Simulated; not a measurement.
Input (HF/6-31G* with LANL2DZ past Ar): The .json file joins the Basis Set Exchange's 6-31G* for atoms up to Ar and LANL2DZ past it.

Input for the program:
```yaml
crystal:
  periodic: [false, false, false]
  atoms:
    - {symbol: Zr, position_ang: [0.91785400, -0.40316400, 0.19130600]}
    - {symbol: O, position_ang: [1.71409800, -0.17491300, -1.33221900]}
    - {symbol: Br, position_ang: [-1.44076900, 0.50073900, 0.08587200]}
basis:
  gaussian:
    orbitals: 6-31Gs+LANL2DZ.json
hamiltonian:
  xc: {name: HF}
magnetization: {spin_polarized: true, initial_magnetization: 1}
relax: {f_tol: 0.003, max_steps: 120}
```

Output:

```
Functional definition: HF
integrals: 0.01 GiB planned
605 factors; integrals over basis functions are off by at most 2.4e-4 eV
mean field: 0.11 GiB planned
mean field evaluation 1: about -3634.7570 eV, gradient 4.2e1 eV
mean field evaluation 2: about -3634.8065 eV, gradient 4.2e1 eV
mean field evaluation 4: about -3643.5862 eV, gradient 2.5e0 eV
mean field evaluation 8: about -3643.7909 eV, gradient 6.6e-1 eV
mean field evaluation 16: about -3643.9838 eV, gradient 5.4e-2 eV
mean field evaluation 32: about -3639.8957 eV, gradient 1.8e1 eV
mean field evaluation 64: about -3643.6036 eV, gradient 2.1e0 eV
mean field evaluation 96: about -3643.1326 eV, gradient 4.6e0 eV
mean field evaluation 128: about -3643.7894 eV, gradient 6.5e-4 eV
mean field evaluation 160: about -3638.1023 eV, gradient 1.5e1 eV
mean field evaluation 192: about -3640.2892 eV, gradient 2.0e0 eV
mean field evaluation 224: about -3640.4902 eV, gradient 3.0e0 eV
mean field evaluation 256: about -3641.7219 eV, gradient 1.6e0 eV
mean field evaluation 288: about -3643.9839 eV, gradient 2.0e-2 eV
mean field evaluation 320: about -3643.6938 eV, gradient 2.9e0 eV
mean field evaluation 352: about -3641.8572 eV, gradient 2.9e0 eV
mean field -3643.98397228 eV, -133.9139410002 hartree, gradient 4.9e-6 eV, S^2 0.770246; 8 other end points of the search recorded, 0 dependent functions left out
the calculation of the forces begins
reference -3643.98397228 eV, -133.9139410002 hartree; 14, 13 occupied and 31, 32 virtual orbitals, 605 factors
relax step   1: F+E_penalty+E_count = -3643.98397228 eV  Δ(F+E_penalty+E_count) = +0.000e0 eV  max|allowed force component| = 1.389e0 eV/Å  Δτ_max = 0.0000 Å  (600 SCF iters, accepted)
these checks for a lower state are left out or cut short: starts, cluster_reference, orbital_swaps, neighbouring_geometries, increment
integrals: 0.01 GiB planned
605 factors; integrals over basis functions are off by at most 2.6e-4 eV
mean field: 0.11 GiB planned
mean field evaluation 384: about -3644.1372 eV, gradient 1.0e-5 eV
mean field -3644.13723309 eV, -133.9195732312 hartree, gradient 4.8e-6 eV, S^2 0.770807; 0 other end points of the search recorded, 0 dependent functions left out
the calculation of the forces begins
reference -3644.13723309 eV, -133.9195732312 hartree; 14, 13 occupied and 31, 32 virtual orbitals, 605 factors
relax step   2: F+E_penalty+E_count = -3644.13723309 eV  Δ(F+E_penalty+E_count) = -1.533e-1 eV  max|allowed force component| = 3.907e-1 eV/Å  Δτ_max = 0.1945 Å  (76 SCF iters, accepted)
these checks for a lower state are left out or cut short: starts, cluster_reference, orbital_swaps, neighbouring_geometries, increment
integrals: 0.01 GiB planned
605 factors; integrals over basis functions are off by at most 2.7e-4 eV
mean field: 0.11 GiB planned
mean field -3644.15135176 eV, -133.9200920827 hartree, gradient 3.7e-6 eV, S^2 0.775107; 0 other end points of the search recorded, 0 dependent functions left out
the calculation of the forces begins
reference -3644.15135176 eV, -133.9200920827 hartree; 14, 13 occupied and 31, 32 virtual orbitals, 605 factors
relax step   3: F+E_penalty+E_count = -3644.15135176 eV  Δ(F+E_penalty+E_count) = -1.412e-2 eV  max|allowed force component| = 1.041e0 eV/Å  Δτ_max = 0.1952 Å  (77 SCF iters, accepted)
these checks for a lower state are left out or cut short: starts, cluster_reference, orbital_swaps, neighbouring_geometries, increment
integrals: 0.01 GiB planned
605 factors; integrals over basis functions are off by at most 2.8e-4 eV
mean field: 0.11 GiB planned
mean field evaluation 416: about -3644.1712 eV, gradient 8.0e-6 eV
mean field -3644.17121656 eV, -133.9208221007 hartree, gradient 8.1e-6 eV, S^2 0.769826; 0 other end points of the search recorded, 0 dependent functions left out
the calculation of the forces begins
reference -3644.17121656 eV, -133.9208221007 hartree; 14, 13 occupied and 31, 32 virtual orbitals, 605 factors
relax step   4: F+E_penalty+E_count = -3644.17121656 eV  Δ(F+E_penalty+E_count) = -1.986e-2 eV  max|allowed force component| = 1.006e-1 eV/Å  Δτ_max = 0.0213 Å  (76 SCF iters, accepted)
these checks for a lower state are left out or cut short: starts, cluster_reference, orbital_swaps, neighbouring_geometries, increment
integrals: 0.01 GiB planned
605 factors; integrals over basis functions are off by at most 2.8e-4 eV
mean field: 0.11 GiB planned
mean field -3644.17193958 eV, -133.9208486712 hartree, gradient 9.8e-6 eV, S^2 0.769903; 0 other end points of the search recorded, 0 dependent functions left out
the calculation of the forces begins
reference -3644.17193958 eV, -133.9208486712 hartree; 14, 13 occupied and 31, 32 virtual orbitals, 605 factors
relax step   5: F+E_penalty+E_count = -3644.17193958 eV  Δ(F+E_penalty+E_count) = -7.230e-4 eV  max|allowed force component| = 9.135e-3 eV/Å  Δτ_max = 0.0086 Å  (64 SCF iters, accepted)
these checks for a lower state are left out or cut short: starts, cluster_reference, orbital_swaps, neighbouring_geometries, increment
integrals: 0.01 GiB planned
605 factors; integrals over basis functions are off by at most 2.8e-4 eV
mean field: 0.11 GiB planned
mean field -3644.17195341 eV, -133.9208491794 hartree, gradient 5.6e-6 eV, S^2 0.769886; 0 other end points of the search recorded, 0 dependent functions left out
the calculation of the forces begins
reference -3644.17195341 eV, -133.9208491794 hartree; 14, 13 occupied and 31, 32 virtual orbitals, 605 factors
relax step   6: F+E_penalty+E_count = -3644.17195341 eV  Δ(F+E_penalty+E_count) = -1.383e-5 eV  max|allowed force component| = 2.046e-3 eV/Å  Δτ_max = 0.0020 Å  (57 SCF iters, accepted)
these checks for a lower state are left out or cut short: starts, cluster_reference, orbital_swaps, neighbouring_geometries, increment
integrals: 0.01 GiB planned
605 factors; integrals over basis functions are off by at most 2.8e-4 eV
mean field: 0.11 GiB planned
mean field evaluation 448: about -3644.1720 eV, gradient 8.6e-6 eV
mean field -3644.17195926 eV, -133.9208493943 hartree, gradient 5.4e-6 eV, S^2 0.769894; 0 other end points of the search recorded, 0 dependent functions left out
the calculation of the forces begins
reference -3644.17195926 eV, -133.9208493943 hartree; 14, 13 occupied and 31, 32 virtual orbitals, 605 factors
relax step   7: F+E_penalty+E_count = -3644.17195926 eV  Δ(F+E_penalty+E_count) = -5.848e-6 eV  max|allowed force component| = 7.175e-4 eV/Å  Δτ_max = 0.0026 Å  (57 SCF iters, accepted)
integrals: 0.01 GiB planned
605 factors; integrals over basis functions are off by at most 2.8e-4 eV
mean field: 0.11 GiB planned
mean field evaluation 480: about -3641.4065 eV, gradient 7.4e0 eV
mean field evaluation 512: about -3643.8826 eV, gradient 8.2e-1 eV
mean field evaluation 544: about -3643.3817 eV, gradient 3.3e0 eV
mean field evaluation 576: about -3644.1489 eV, gradient 3.0e-2 eV
mean field evaluation 608: about -3638.7080 eV, gradient 1.7e1 eV
mean field evaluation 640: about -3640.8971 eV, gradient 4.7e-1 eV
mean field evaluation 672: about -3641.2850 eV, gradient 2.7e0 eV
mean field evaluation 704: about -3639.4182 eV, gradient 7.5e0 eV
mean field evaluation 736: about -3643.5220 eV, gradient 3.8e-3 eV
mean field evaluation 768: about -3643.8270 eV, gradient 1.3e0 eV
mean field evaluation 800: about -3639.7424 eV, gradient 8.1e0 eV
mean field -3644.17195926 eV, -133.9208493943 hartree, gradient 5.4e-6 eV, S^2 0.769894; 9 other end points of the search recorded, 0 dependent functions left out
the calculation of the forces begins
reference -3644.17195926 eV, -133.9208493943 hartree; 14, 13 occupied and 31, 32 virtual orbitals, 605 factors
Total energy: -3644.17195926 eV, -133.9208493943 hartree
Atom 0 at     0.870665    -0.315863    -0.013124 Å, force    -0.000718     0.000152     0.000328 eV/Å
Atom 1 at     2.026209    -0.295336    -1.315895 Å, force     0.000437    -0.000038    -0.000358 eV/Å
Atom 2 at    -1.705691     0.533861     0.273978 Å, force     0.000280    -0.000113     0.000029 eV/Å
Dipole moment:     0.738410    -0.598433     0.955066 e Å
```

The geometry given is a B3LYP-D3(BJ)/def2-TZVP minimum.
